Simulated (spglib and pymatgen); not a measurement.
Space group Pnma (No. 62); a = 13.5992 Å, b = 8.0371 Å, c = 6.3389 Å, α = 90.00°, β = 90.00°, γ = 90.00°

```json
[
 {"atom": "Na", "site": "4a", "symmetry": "-1", "x": "0.0000", "y": "0.0000", "z": "0.0000"},
 {"atom": "Na", "site": "4c", "symmetry": ".m.", "x": "0.2294", "y": "0.7500", "z": "0.4829"},
 {"atom": "Co", "site": "4c", "symmetry": ".m.", "x": "0.0913", "y": "0.2500", "z": "0.4059"},
 {"atom": "Cl", "site": "8d", "symmetry": "1", "x": "0.1665", "y": "0.0271", "z": "0.2563"},
 {"atom": "Cl", "site": "4c", "symmetry": ".m.", "x": "0.0910", "y": "0.2500", "z": "0.7602"},
 {"atom": "Cl", "site": "4c", "symmetry": ".m.", "x": "0.4370", "y": "0.2500", "z": "0.2329"}
]
```

Primitive lattice vectors (Å):
```
13.5992   0.0000   0.0000
 0.0000   8.0371   0.0000
 0.0000   0.0000   6.3389
```

Compute the reciprocal basis b1, b2, b3 (a_i·b_j = 2π δ_ij).

rows in 1/Å:
```
0.4620  0.0000  0.0000
0.0000  0.7818  0.0000
0.0000  0.0000  0.9912
```

Zone volume 0.3580 Å⁻³.

How many irreducible k-points remain of a Γ-centred 4×6×7 mesh, with time reversal?

48 of 168.

Coordinates from mp-27402 of the Materials Project (computed, not measured). Analysis: spglib and pymatgen, 0.01 Å.
